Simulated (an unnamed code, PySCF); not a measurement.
Gas-phase reaction (SMILES): CC(C)C=O + 3 C (CH4) -> C=O (CH2O) + 3 CC (C2H6) [ethane]; bond separation energy.

Geometries: B3LYP-D3(BJ)/def2-TZVP minima from the unnamed code, one conformer each, not searched for the lowest. Correlated levels leave the core frozen unless marked. Spin-orbit coupling is left out. No relativistic terms. CBS(X,Y): correlation extrapolated as X^-3; Hartree-Fock from the larger set. The bracket is a focal-point correction in the basis named. Thermal terms are rigid-rotor harmonic-oscillator values from B3LYP-D3(BJ) frequencies (PySCF) at 298.15 K and 1 atm. 1 Eh = 627.5095 kcal/mol.

```json
[
 {"species": "CC(C)C=O", "E, RI-MP2/CBS(cc-pVTZ,cc-pVQZ)+[CCSD(T)-MP2]/cc-pVTZ (unnamed code) (Eh)": "-232.18815", "E, PBE0-D4/def2-TZVPD (unnamed code + dftd4) (Eh)": "-232.27845", "H - E (Eh)": "0.11953", "G - E (Eh)": "0.08295"},
 {"species": "C (CH4)", "E, RI-MP2/CBS(cc-pVTZ,cc-pVQZ)+[CCSD(T)-MP2]/cc-pVTZ (unnamed code) (Eh)": "-40.46125", "E, PBE0-D4/def2-TZVPD (unnamed code + dftd4) (Eh)": "-40.47492", "H - E (Eh)": "0.04840", "G - E (Eh)": "0.02728"},
 {"species": "C=O (CH2O)", "E, RI-MP2/CBS(cc-pVTZ,cc-pVQZ)+[CCSD(T)-MP2]/cc-pVTZ (unnamed code) (Eh)": "-114.39194", "E, PBE0-D4/def2-TZVPD (unnamed code + dftd4) (Eh)": "-114.42023", "H - E (Eh)": "0.03033", "G - E (Eh)": "0.00552"},
 {"species": "CC (C2H6)", "E, RI-MP2/CBS(cc-pVTZ,cc-pVQZ)+[CCSD(T)-MP2]/cc-pVTZ (unnamed code) (Eh)": "-79.71807", "E, PBE0-D4/def2-TZVPD (unnamed code + dftd4) (Eh)": "-79.75255", "H - E (Eh)": "0.07887", "G - E (Eh)": "0.05302"}
]
```

Problem. Work out ΔE and ΔH, ΔG, ΔS and the equilibrium constant at 298.15 K at the first level, then ΔH at the second.

Solution. 
1. ΔE = [(-114.39194) + 3×(-79.71807)] - [(-232.18815) + 3×(-40.46125)] = 0.02575 Eh = 16.2 kcal/mol at RI-MP2/CBS(cc-pVTZ,cc-pVQZ)+[CCSD(T)-MP2]/cc-pVTZ.
2. The terms H - E add up to 0.00221 Eh, so ΔH = (0.02575 + (0.00221))×627.5095 = 17.5 kcal/mol.
3. The terms G - E add up to -0.00021 Eh, so ΔG = 16.0 kcal/mol, and ΔS = (0.00221 - (-0.00021))×627509.5/298.15 = 5.1 cal/(mol K).
4. log10 K = -ΔG/(RT ln 10) = -11.7, with RT ln 10 = 1.3642 kcal/mol.
5. At PBE0-D4/def2-TZVPD the same steps give ΔE = 15.9 and ΔH = 17.3 kcal/mol, a shift of -0.2 from the first level.
6. Tabulated enthalpies of formation (CC(C)C=O -51.6 kcal/mol, CRC Handbook; C (CH4) -17.8 kcal/mol, ATcT 1.112; C=O (CH2O) -26.1 kcal/mol, ATcT 1.112; CC (C2H6) -20.0 kcal/mol, ATcT 1.112) give ΔH = 18.9, so the errors are -1.4 and -1.6 kcal/mol; the tables hold anharmonic motion, scalar relativity, and any other conformers, which both levels lack, and core correlation, which the frozen-core level lacks. G2/97 and CRC values are older and not checked against later work.
